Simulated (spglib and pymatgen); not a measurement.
NaCaH₆Ir structure problem

A powder of NaCaH₆Ir is cubic.

Simulated powder pattern, Mo Kα, λ = 0.71073 Å (kinematic, ideal powder, no thermal factors, no anomalous dispersion; the 18 strongest lines at most, above 1 %, up to 2θ = 45°):

| 2θ (°) | I/Imax (%) |
|---|---|
| 9.77 | 100 |
| 11.29 | 23 |
| 15.99 | 80 |
| 18.77 | 60 |
| 19.62 | 6.8 |
| 22.69 | 17 |
| 24.76 | 28 |
| 25.41 | 13 |
| 27.88 | 34 |
| 29.61 | 23 |
| 32.30 | 11 |
| 33.83 | 23 |
| 34.32 | 6.9 |
| 36.24 | 15 |
| 37.63 | 8.1 |
| 41.12 | 12 |
| 43.19 | 17 |
| 44.39 | 14 |

Question: Index the lines and give the lattice centring and cell parameters.

Answer: With 1/d² = (h² + k² + l²)/a², the values of sin²θ stand in the ratios 3 : 4 : 8 : 11 : 12 : 16 : 19 : 20 : 24 : 27 : 32 : 35 : 36 : 40 : 43 : 51 : 56 : 59. Centring F, a = b = c = 7.2261 Å, α = β = γ = 90.00°. Lines: 9.77° (111), 11.29° (200), 15.99° (220), 18.77° (311), 19.62° (222), 22.69° (400), 24.76° (331), 25.41° (420), 27.88° (422), 29.61° (511)+(333), 32.30° (440), 33.83° (531), 34.32° (442)+(600), 36.24° (620), 37.63° (533), 41.12° (551)+(711), 43.19° (642), 44.39° (731)+(553). The structure behind the pattern has space group F-43m (No. 216); the lines alone need not fix it.

Coordinates from mp-1180133 of the Materials Project (computed, not measured). Worked out with spglib and pymatgen to 0.01 Å.
